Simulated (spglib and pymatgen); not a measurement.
# Dy2CdGe2: a form to analyse

```cif
data_Cd2Dy4Ge4
_chemical_formula_sum 'Dy4 Cd2 Ge4'
_space_group_name_H-M_alt 'P4/mbm'
_space_group_IT_number 127
_space_group_name_Hall '-P 4 2ab'
_cell_length_a 7.28601
_cell_length_b 7.28601
_cell_length_c 4.16993
_cell_angle_alpha 90.000
_cell_angle_beta 90.000
_cell_angle_gamma 90.000
loop_
_atom_site_label
_atom_site_type_symbol
_atom_site_symmetry_multiplicity
_atom_site_Wyckoff_symbol
_atom_site_fract_x
_atom_site_fract_y
_atom_site_fract_z
_atom_site_occupancy
Dy1 Dy 4 h 0.17853 0.32147 0.50000 1
Cd1 Cd 2 a 0.00000 0.00000 0.00000 1
Ge1 Ge 4 g 0.37881 0.12119 0.00000 1
```

Question: Which lines does a powder of this crystal give with Ag Kα radiation (λ = 0.560885 Å)?

Answer: Simulated powder pattern, Ag Kα, λ = 0.560885 Å (kinematic, ideal powder, no thermal factors, no anomalous dispersion; the 30 strongest lines at most, above 1 %, up to 2θ = 30°):

```tsv
2θ (°)	d (Å)	I/Imax (%)	hkl
8.83	3.643	3.2	(200)
9.87	3.258	12	(210)
9.93	3.241	7.6	(111)
11.73	2.743	56	(201)
12.50	2.576	13	(220)
12.54	2.568	100	(211)
13.98	2.304	36	(310)
15.46	2.085	23	(002)
15.95	2.021	6.9	(320)
18.26	1.767	15	(410)
18.38	1.756	5.2	(212)
18.80	1.717	5.2	(330)
19.82	1.629	3.0	(420)
19.85	1.627	20	(411)
19.93	1.621	7.4	(222)
20.34	1.588	16	(331)
20.90	1.546	23	(312)
22.29	1.451	5.3	(322)
23.95	1.352	14	(511)
24.01	1.348	13	(412)
24.43	1.326	4.8	(332)
24.94	1.299	6.7	(203)
25.17	1.287	8.0	(521)
25.34	1.279	14	(213)
25.94	1.250	4.6	(530)
26.35	1.231	3.2	(441)
26.71	1.214	3.9	(600)
27.10	1.197	4.6	(531)
29.26	1.110	6.7	(621)
29.75	1.093	5.7	(413)
```

The structure is the DFT-relaxed one (GGA, GGA+U or r2SCAN) of Materials Project entry mp-1079838. Worked out with spglib and pymatgen to 0.01 Å.
